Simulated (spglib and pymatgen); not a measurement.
An unreduced description of a crystal follows.

```cif
data_Ce4S8
_chemical_formula_sum 'Ce4 S8'
_space_group_name_H-M_alt 'P 1'
_space_group_IT_number 1
_cell_length_a 12.21922
_cell_length_b 9.11541
_cell_length_c 4.08115
_cell_angle_alpha 116.597
_cell_angle_beta 109.511
_cell_angle_gamma 116.642
loop_
_space_group_symop_operation_xyz
  'x, y, z'
loop_
_atom_site_label
_atom_site_type_symbol
_atom_site_fract_x
_atom_site_fract_y
_atom_site_fract_z
_atom_site_occupancy
Ce1 Ce 0.67788 0.89264 0.14808 1
Ce2 Ce 0.17788 0.39264 0.07296 1
Ce3 Ce 0.42090 0.08156 0.50490 1
Ce4 Ce 0.92090 0.58156 0.58002 1
S1 S 0.67501 0.24716 0.47227 1
S2 S 0.17501 0.74716 0.45207 1
S3 S 0.15516 0.09583 0.19284 1
S4 S 0.94362 0.87837 0.46014 1
S5 S 0.65516 0.59583 0.38914 1
S6 S 0.92377 0.22704 0.20091 1
S7 S 0.42377 0.72704 0.18071 1
S8 S 0.44362 0.37837 0.26384 1
```

### Question
Find the space group, the conventional cell and the occupied Wyckoff positions.

### Answer
Monoclinic, point group 2/m, Pearson symbol mP12; the primitive cell holds 12 atoms. Sites, in one of the equivalent choices of origin:

Space group P2₁/c (No. 14); a = 8.151 Å, b = 4.081 Å, c = 8.117 Å, α = 90.00°, β = 90.14°, γ = 90.00°

```tsv
atom	site	symmetry	x	y	z
Ce	4e	1	0.2229	0.2124	0.3715
S	4e	1	0.5030	0.1519	0.1058
S	4e	1	0.1344	0.7399	0.1256
```

Structure: Materials Project mp-13567, relaxed with DFT. By spglib and pymatgen, symprec 0.01 Å.
